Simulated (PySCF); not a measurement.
ClO$_{3}$Re, quintet, geometry from GFN2-xTB of the parent state (such geometries of metal compounds can be far from the true shape) (another spin typed on purpose, not shown lowest) (core potentials on Re); PySCF with DF-PBE/def2-SVP.

Input for PySCF:
```python
from pyscf import gto, scf, dft

mol = gto.Mole()
mol.atom = '''
    Re    0.16812656   -0.01347504   -0.11910118
    O     1.15972568    1.26571270    0.26276853
    O     0.90492451   -1.46700243    0.21226182
    O    -0.32992847    0.06225496   -1.70391054
    Cl   -1.55807447    0.12487682    1.10374294
'''
mol.basis = 'def2-svp'
mol.ecp = {'Re': 'def2-svp'}
mol.spin = 4
mol.verbose = 5
mol.build()

mf = dft.ROKS(mol)
mf.xc = 'pbe'
mf = mf.density_fit(auxbasis='def2-universal-jkfit')
mf.kernel()
mf.analyze()
```

What the program printed (banner, timings and long lists left out):

```
PySCF version 2.14.0

[INPUT] verbose = 5
[INPUT] max_memory = 4000
[INPUT] num. atoms = 5
[INPUT] num. electrons = 56
[INPUT] charge = 0
[INPUT] spin (= nelec alpha-beta = 2S) = 4
[INPUT] symmetry False subgroup None
[INPUT] Mole.unit = angstrom
[INPUT] Symbol           X                Y                Z      unit          X                Y                Z       unit  Magmom
[...]
[INPUT] ---------------- BASIS SET ----------------
[INPUT] l, kappa, [nprim/nctr], expnt,             c_1 c_2 ...
[INPUT] Re
[...]
                                12.324075         1.9371421121
[...]
                                6.350206          -0.76096056536
                                1.3311713455      0.53252276765
                                0.62659600547     0.5148304504
[...]
                                1.8487943286      0.18067495215
                                0.78702048429     0.45160766937
                                0.32069843172     0.432612362657
[...]
[INPUT] Cl
[...]
                                1571.7365221      0.014754727977
                                357.12065523      0.066679112875
                                100.25185935      0.17228924084
                                30.812727554      0.158837861
[...]
                                5.7045760975      0.60841752753
                                2.3508376809      0.54352153355
[...]
                                72.102015515      -0.063563355471
                                22.532680262      -0.24016428276
                                7.8991765444      -0.47798866557
                                2.8767268321      -0.38515850005
[...]
[INPUT] O
[...]
                                340.87010191      -0.03989003923
                                77.363135167      -0.17853911985
                                21.47964494       -0.46427684959
                                6.6589433124      -0.44309745172
[...]
                                3.863550544       0.23094120765
                                1.0480920883      0.51375311064
[...]
nuclear repulsion = 285.660841253077
number of shells = 38
number of NR pGTOs = 165
number of NR cGTOs = 92
basis = def2-svp
ecp = {'Re': 'def2-svp'}

******** <class 'pyscf.df.df_jk.DFROKS'> ********
method = DFROKS
initial guess = minao
damping factor = 0
level_shift factor = 0
DIIS = <class 'pyscf.scf.diis.CDIIS'>
diis_start_cycle = 1
diis_space = 8
diis_damp = 0
SCF conv_tol = 1e-09
SCF conv_tol_grad = None
[...]
SCF not converged.
Total Energy =                        -763.249904674015397
[...]
0 Re 6dxz        0.00165   0.00219
0 Re 6dx2-y2    -0.00121  -0.00160
0 Re 5f-3       -0.00185  -0.00221
0 Re 5f-2       -0.00621  -0.00506
0 Re 5f-1       -0.05128  -0.04125
0 Re 5f+0        0.04390   0.03531
0 Re 5f+1       -0.00435   0.00025
0 Re 5f+2        0.05508   0.04427
0 Re 5f+3        0.01576   0.01280
1 O 1s          -0.00009   0.00003
1 O 2s           0.02165   0.00607
1 O 3s           0.14347   0.10890
1 O 2px         -0.03374  -0.00907
1 O 2py         -0.04414  -0.01188
1 O 2pz         -0.01349  -0.00364
1 O 3px         -0.08593  -0.06209
1 O 3py         -0.11697  -0.08563
1 O 3pz         -0.03812  -0.02851
1 O 3dxy         0.00133   0.02559
1 O 3dyz         0.00236   0.01202
1 O 3dz^2       -0.00044  -0.01327
1 O 3dxz         0.00105   0.00815
1 O 3dx2-y2     -0.00200  -0.00833
2 O 1s          -0.00009   0.00003
2 O 2s           0.02165   0.00607
2 O 3s           0.14314   0.10845
2 O 2px         -0.02495  -0.00671
2 O 2py          0.05008   0.01348
2 O 2pz         -0.01175  -0.00317
2 O 3px         -0.06302  -0.04551
2 O 3py          0.13198   0.09639
2 O 3pz         -0.03298  -0.02444
2 O 3dxy        -0.00051  -0.02096
2 O 3dyz        -0.00232  -0.01180
2 O 3dz^2       -0.00063  -0.01408
2 O 3dxz         0.00053   0.00498
2 O 3dx2-y2     -0.00236  -0.01744
3 O 1s          -0.00009   0.00003
3 O 2s           0.02165   0.00607
3 O 3s           0.14330   0.10867
3 O 2px          0.01762   0.00475
3 O 2py         -0.00265  -0.00071
3 O 2pz          0.05432   0.01461
3 O 3px          0.04972   0.03705
3 O 3py         -0.00711  -0.00517
3 O 3pz          0.14134   0.10287
3 O 3dxy        -0.00022  -0.00099
3 O 3dyz        -0.00034  -0.00265
3 O 3dz^2        0.00108   0.02740
3 O 3dxz         0.00313   0.01834
3 O 3dx2-y2      0.00109   0.00374
4 Cl 1s          0.00006   0.00002
4 Cl 2s          0.00033   0.00007
4 Cl 3s          0.00902   0.00309
4 Cl 4s          0.08985   0.07222
4 Cl 2px         0.00006   0.00004
4 Cl 2py        -0.00000  -0.00000
4 Cl 2pz        -0.00004  -0.00003
4 Cl 3px         0.02763   0.00753
4 Cl 3py        -0.00221  -0.00060
4 Cl 3pz        -0.01957  -0.00533
4 Cl 4px         0.07115   0.04350
4 Cl 4py        -0.00599  -0.00387
4 Cl 4pz        -0.05040  -0.03082
4 Cl 3dxy       -0.00167  -0.00206
4 Cl 3dyz        0.00118   0.00145
4 Cl 3dz^2      -0.00002  -0.00003
4 Cl 3dxz       -0.01381  -0.01698
4 Cl 3dx2-y2     0.00967   0.01189
Dipole moment(X, Y, Z, Debye): -0.07545, -2.80441,  2.08030
```

Convergence was not reached.
